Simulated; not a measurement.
Output of an unnamed-code run (abridged):

```
WARN dft: RAYON_NUM_THREADS=1 ignored (pool sized by the plan → 1); use --threads N
Pseudopotentials: kind: paw
Pseudopotential: Sn, paw, valence charge 14
Pseudopotential: Se, paw, valence charge 16
Crystal: 4 atoms, lattice volume = 203.656 Å³
Basis set: ecut = 420 eV, 3965 PW (Γ), exchange–correlation on 60×60×150 points (8 copies of the dense FFT grid, shifted against one another)
Bands: 36, of which v1, the nominal top of the filled ones, is band 30 counted from 1 (29 counted from 0)
Symmetry: 8 space group operations
Space group: P4mm (ITA 99), of the structure as read, at distance tolerance 5.9e-5 Å
k-points: 20 of 108 (time reversal used)
PAW frozen core: Sn, regenerated for the run's functional, and the local potential with it
PAW frozen core: Se, regenerated for the run's functional, and the local potential with it
Initial density: superposition of atomic densities (neutral atoms: chi_scale 0, normalization atom), corrected by the library's trained network
Initial wavefunctions: pseudopotential atomic-orbital guess
Eigensolver: davidson
Functional: x = pbesol(κ = 0.804, μ = 0.12345679012345678), c = pbesol(β = 0.046)
SCF iter   1: F=—  HF=-22749.327756 eV  |F-HF|=—  |Δ(HF+E_count)|=         —  Δρ=1.97e-3  dr2=2.05e-2  ethr=1.77e-3  ⟨swp⟩=7.2  Hψ=3053  notcnv=0
all-band conjugate gradients solve this SCF's bands
preconditioner: auto → Resta (q_TF=auto, 2.226 Å⁻¹)
SCF iter   2: F=—  HF=-22749.321601 eV  |F-HF|=—  |Δ(HF+E_count)|=   6.16e-3  Δρ=1.01e-3  dr2=3.78e-3  ethr=3.42e-5  ⟨swp⟩=2.0  Hψ=1082  notcnv=0  defer=17
SCF iter   3: F=—  HF=-22749.321434 eV  |F-HF|=—  |Δ(HF+E_count)|=   1.67e-4  Δρ=4.83e-4  dr2=2.89e-3  ethr=6.31e-6  ⟨swp⟩=2.0  Hψ=1176  notcnv=0  defer=17
SCF iter   4: F=—  HF=-22749.321112 eV  |F-HF|=—  |Δ(HF+E_count)|=   3.22e-4  Δρ=2.34e-4  dr2=3.58e-4  ethr=4.82e-6  ⟨swp⟩=2.0  Hψ=794  notcnv=0  defer=17
SCF iter   5: F=—  HF=-22749.321098 eV  |F-HF|=—  |Δ(HF+E_count)|=   1.36e-5  Δρ=9.98e-5  dr2=2.35e-5  ethr=5.97e-7  ⟨swp⟩=2.0  Hψ=814  notcnv=0  defer=17
SCF iter   6: F=—  HF=-22749.321060 eV  |F-HF|=—  |Δ(HF+E_count)|=   3.79e-5  Δρ=2.71e-5  dr2=1.84e-6  ethr=3.92e-8  ⟨swp⟩=3.0  Hψ=1254  notcnv=0  defer=18
SCF iter   7: F=—  HF=-22749.321063 eV  |F-HF|=—  |Δ(HF+E_count)|=   2.33e-6  Δρ=8.31e-6  dr2=1.98e-7  ethr=3.06e-9  ⟨swp⟩=2.0  Hψ=1202  notcnv=0  defer=18
SCF iter   8: F=-22749.321063 eV  HF=-22749.321063 eV  |F-HF|=1.66e-8  |Δ(HF+E_count)|=   1.79e-7  Δρ=2.21e-6  dr2=7.91e-9  ethr=1.67e-10  ⟨swp⟩=9.2  Hψ=3181  notcnv=0
SCF 1 converged in 8 iterations: F = -22749.321063 eV  dr2 = 7.91e-9
SCF converged after 8 iterations
Free energy (F): -22749.321063 eV
Harris-Foulkes:  -22749.321063 eV  (|F-HF|=1.66e-8)
Internal energy: -22749.321063 eV  (E = F + TS)
E sigma→0 (E₀):  -22749.321063 eV
Entropy (-TS):   -0.000000 eV (-0.000 meV/atom)
Fermi energy:    3.033550 eV
--- Per-component energies (eV) ---
  E_band       = -1320.638405
  E_kinetic    = 607.347297
  E_local      = -16565.971428  (includes V_loc(G=0)·N_el)
  E_nonlocal   = -1247.436520
  E_hartree    = 8269.180367
  E_xc         = -965.623346
  E_vxc        = -389.761295  (∫ρ·V_xc dr)
  E_paw        = -11859.340030  (= ΣΔE_a)
  E_vpaw       = -263.174603  (= ΣTr[D̂ρ^β])
  E_aug_tail   = -0.001207  (compensation charges beyond the density's cutoff)
  E_ewald      = -990.062775
  E_core_change = 2.586580  (= ΣΔE_core)
  E_smearing   = -0.000000  (= −TS)
  E_closure    = 0.000000  (closes the sum)
  Σ components = -22749.321063   (vs F -22749.321063, Δ=0.00e0)
--- Forces (eV/Å), atoms counted from 1 ---
  atom   1  Sn    -0.00000000    -0.00000000    -0.17441450
  atom   2  Sn    -0.00000000     0.00000000    -0.18574791
  atom   3  Se     0.00000000     0.00000000     0.33521311
  atom   4  Se     0.00000000    -0.00000000     0.02494072
  max |Σ_I F_I| component: 8.59e-6 eV/Å
--- Stress (GPa, compression-positive) ---
       -1.107092      -0.000000       0.000000
       -0.000000      -1.107092      -0.000000
        0.000000      -0.000000       0.290856
  P = ⅓ Tr σ = -0.6411 GPa (-6.411 kbar)
  The stress holds the Pulay correction. Without it, at fixed plane waves, as pw.x and ABINIT print it: P = -0.6560 GPa
--- Band table (eV; the first three rows and the last of 20) ---
  k-point 0: bands = ["-44.7665", "-44.7648", "-44.7593", "-44.7575", "-44.7575", "-44.7103", "-44.7087", "-44.7049", "-44.7033", "-44.7033", "-18.7064", "-18.6982", "-18.6819", "-18.6559", "-18.6559", "-18.6207", "-18.6124", "-18.6023", "-18.5717", [...]
  k-point 1: bands = ["-44.7665", "-44.7648", "-44.7593", "-44.7575", "-44.7575", "-44.7103", "-44.7087", "-44.7049", "-44.7033", "-44.7033", "-18.7064", "-18.6981", "-18.6819", "-18.6559", "-18.6559", "-18.6207", "-18.6124", "-18.6023", "-18.5717", [...]
  k-point 2: bands = ["-44.7665", "-44.7647", "-44.7593", "-44.7575", "-44.7575", "-44.7103", "-44.7087", "-44.7049", "-44.7033", "-44.7033", "-18.7042", "-18.7000", "-18.6795", "-18.6568", "-18.6560", "-18.6185", "-18.6139", "-18.6012", "-18.5727", [...]
  k-point 19: bands = ["-44.7665", "-44.7646", "-44.7592", "-44.7575", "-44.7575", "-44.7104", "-44.7086", "-44.7049", "-44.7033", "-44.7033", "-18.7201", "-18.6876", "-18.6732", "-18.6594", "-18.6594", "-18.6276", "-18.6020", "-18.5922", [...]
```

The structure:

```
CELL_PARAMETERS angstrom
      4.29819     0.00000     0.00000
      0.00000     4.29819     0.00000
      0.00000     0.00000    11.02366
ATOMIC_POSITIONS crystal
  Sn 0.50000 0.00000 0.37677
  Sn 0.00000 0.50000 0.62777
  Se 0.50000 0.00000 0.61604
  Se 0.00000 0.50000 0.38396
```

Question: Write an input that gives this output.

Answer: Other spellings and defaults could give the same log, and not every line can be read from it. The input that was run (DFT, PBEsol, plane waves, default PAW files made with PBE):

Input for the unnamed code:
```yaml
# SnSe
crystal:
  lattice:
    - [4.29818600, 0.00000000, 0.00000000]
    - [0.00000000, 4.29818600, 0.00000000]
    - [0.00000000, 0.00000000, 11.02366200]
  atoms:
    - { symbol: Sn, position_ang: [2.14909300, 0.00000000, 4.15334104] }
    - { symbol: Sn, position_ang: [0.00000000, 2.14909300, 6.92032429] }
    - { symbol: Se, position_ang: [2.14909300, 0.00000000, 6.79101674] }
    - { symbol: Se, position_ang: [0.00000000, 2.14909300, 4.23264526] }
basis:
  ecutwfc: 420.0
kpoints:
  mp_grid: { grid: [6, 6, 3] }
hamiltonian:
  xc: pbesol
  pseudopotentials: { kind: paw }
scf:
  occupations: { method: fermi_dirac, width: 0.05 }
output:
  forces: true
  eigenvalues: true
  stress: true
```

The starting cell comes from a database of computed structures (which also holds hypothetical and non-ambient phases and stackings), without a prior relaxation at this level. Its lattice was rescaled by up to half a per cent. One atom was moved a little off its site on purpose. The unnamed code's pressure includes its estimate of the finite-basis (Pulay) stress. Another mesh or the band path of this cell gives a smaller gap, so this value is not converged in the mesh.

The unnamed code is a quantum-chemistry and plane-wave program.
